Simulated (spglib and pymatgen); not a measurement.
```cif
data_Re12Si12Ta12
_chemical_formula_sum 'Ta12 Si12 Re12'
_space_group_name_H-M_alt 'Ima2'
_space_group_IT_number 46
_space_group_name_Hall 'I 2 -2a'
_cell_length_a 6.95021
_cell_length_b 11.41866
_cell_length_c 6.63361
_cell_angle_alpha 90.000
_cell_angle_beta 90.000
_cell_angle_gamma 90.000
loop_
_atom_site_label
_atom_site_type_symbol
_atom_site_symmetry_multiplicity
_atom_site_Wyckoff_symbol
_atom_site_fract_x
_atom_site_fract_y
_atom_site_fract_z
_atom_site_occupancy
Ta1 Ta 4 b 0.25000 0.69503 0.20876 1
Ta2 Ta 4 b 0.25000 0.28400 0.21662 1
Ta3 Ta 4 b 0.25000 0.00249 0.09181 1
Si1 Si 4 b 0.25000 0.02739 0.49066 1
Si2 Si 8 c 0.50443 0.16766 0.00624 1
Re1 Re 4 a 0.00000 0.00000 0.75488 1
Re2 Re 8 c 0.53480 0.12730 0.37684 1
```

Question: How many optical modes are there at Γ, of which symmetry, and which show in IR and Raman spectra?

Answer: Point group mm2, 18 atoms in the primitive cell, 54 modes. Γ = 15A1 + 11A2 + 12B1 + 16B2. Acoustic: A1 + B1 + B2. IR active: 14A1 + 11B1 + 15B2. Raman active: 14A1 + 11A2 + 11B1 + 15B2. Silent: none. (Labels as in phonopy's character tables, standard setting.)

Coordinates from mp-1188590 of the Materials Project (computed, not measured). By spglib and pymatgen, symprec 0.01 Å.
